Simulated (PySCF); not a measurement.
A run for PySCF: R-M06-2X/def2-TZVPP on C2H6Ge (SMILES [CH3][Ge][CH3]), a point of a torsion scan.

```python
from pyscf import gto, dft

mol = gto.M(
    atom='''
    C     1.49811013   -0.03304943    0.07640249
    Ge    0.00946092    0.20673974   -1.29197426
    C    -1.50297860    0.22366546    0.06443193
    H     2.04005455   -0.95769425   -0.12612587
    H     2.22350805    0.77622041   -0.01495958
    H     1.15168627   -0.06283248    1.10720078
    H    -1.49832682   -0.69804329    0.64578833
    H    -2.48499308    0.32682672   -0.39573936
    H    -1.36971916    1.05113234    0.76112169
    ''',
    basis='def2-tzvpp',
    charge=0, spin=0, verbose=4, max_memory=1800)
mf = dft.RKS(mol, xc='m062x').density_fit(auxbasis='def2-universal-jkfit')
mf.grids.level = 4
mf.conv_tol = 1e-9
mf.max_cycle = 150
mf.kernel()
mf.dip_moment()
```

Q: Give the final energy of this run.

A: -2156.7840 hartree.
